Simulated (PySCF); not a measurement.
Gas-phase reaction: 2 HBNH + 4 H → B₂H₆ + N₂H₂

Computed with PySCF and rigid-rotor harmonic-oscillator thermochemistry at 1 bar. † marks an energy on the PBE0/def2-TZVP geometry and frequencies; other levels use their own. MP2 freezes the core. 6-31G* has spherical d functions here. Open shells (unrestricted): H (multiplicity 2); the rest are closed-shell singlets. HBNH: computed as isolated molecules; such fragments, hydroxides, amides, oligomers or adducts are transient or little studied in the gas. MP2 isn't extrapolated to the basis-set limit.

```tsv
level	ΔH°(298 K), kJ
HF/6-31G*	-511
MP2/def2-SVP†	-610
MP2/def2-TZVPP†	-661
PBE/def2-SVP	…
PBE0/def2-QZVP†	…
r2SCAN/def2-TZVP†	…
```

**Question.** Complete the blanks.

**Answer.** 
- PBE/def2-SVP, ΔH°(298 K), kJ: -710
- PBE0/def2-QZVP†, ΔH°(298 K), kJ: -728
- r2SCAN/def2-TZVP†, ΔH°(298 K), kJ: -730
